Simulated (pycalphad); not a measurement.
**Effect of Sn content in Zn-Sn**

CALPHAD calculation (pycalphad, COST 507 light-alloy database (1999)), 1 atm. The database dates from 1999; later assessments differ in places, in temperatures and in the compounds included. Amounts are mole fractions of atoms.

Problem. One of these alloys has its liquidus at 366 °C, its solidus at 199 °C, and holds hcp (Zn) 0.71, bct (Sn) 0.29 at 152 °C. Which?
A. Zn-87Sn (at.%)
B. Zn-29Sn (at.%)
C. Zn-21.75Sn (at.%)
D. Zn-14.5Sn (at.%)
E. Zn-58Sn (at.%)

Solution. B, Zn-29Sn (at.%). The others: Zn-14.5Sn (at.%), liquidus 378, solidus 199; Zn-21.75Sn (at.%), liquidus 371, solidus 199; Zn-58Sn (at.%), liquidus 314, solidus 199; Zn-87Sn (at.%), liquidus 200, solidus 199
